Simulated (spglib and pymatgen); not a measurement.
Space group C2/m (No. 12); a = 17.2519 Å, b = 4.6341 Å, c = 7.3770 Å, α = γ = 90.00°, β = 112.21°

```json
[
 {"atom": "Ba", "site": "4i", "symmetry": "m", "x": "0.1424", "y": "0.0000", "z": "0.5783"},
 {"atom": "Ba", "site": "2a", "symmetry": "2/m", "x": "0.0000", "y": "0.0000", "z": "0.0000"},
 {"atom": "Cd", "site": "4i", "symmetry": "m", "x": "0.3305", "y": "0.0000", "z": "0.0285"},
 {"atom": "As", "site": "4i", "symmetry": "m", "x": "0.2070", "y": "0.0000", "z": "0.1896"},
 {"atom": "As", "site": "4i", "symmetry": "m", "x": "0.4938", "y": "0.0000", "z": "0.3257"}
]
```

Task: Generate every atomic position in the conventional cell.

Result: 18 atoms, in fractional coordinates:

```csv
atom,x,y,z
Ba,0.1424,0.0000,0.5783
Ba,0.3576,0.5000,0.4217
Ba,0.6424,0.5000,0.5783
Ba,0.8576,0.0000,0.4217
Ba,0.0000,0.0000,0.0000
Ba,0.5000,0.5000,0.0000
Cd,0.1695,0.5000,0.9715
Cd,0.3305,0.0000,0.0285
Cd,0.6695,0.0000,0.9715
Cd,0.8305,0.5000,0.0285
As,0.2070,0.0000,0.1896
As,0.2930,0.5000,0.8104
As,0.7070,0.5000,0.1896
As,0.7930,0.0000,0.8104
As,0.0062,0.5000,0.6743
As,0.4938,0.0000,0.3257
As,0.5062,0.0000,0.6743
As,0.9938,0.5000,0.3257
```

Coordinates from mp-1080464 of the Materials Project (computed, not measured). Analysis: spglib and pymatgen, 0.01 Å.
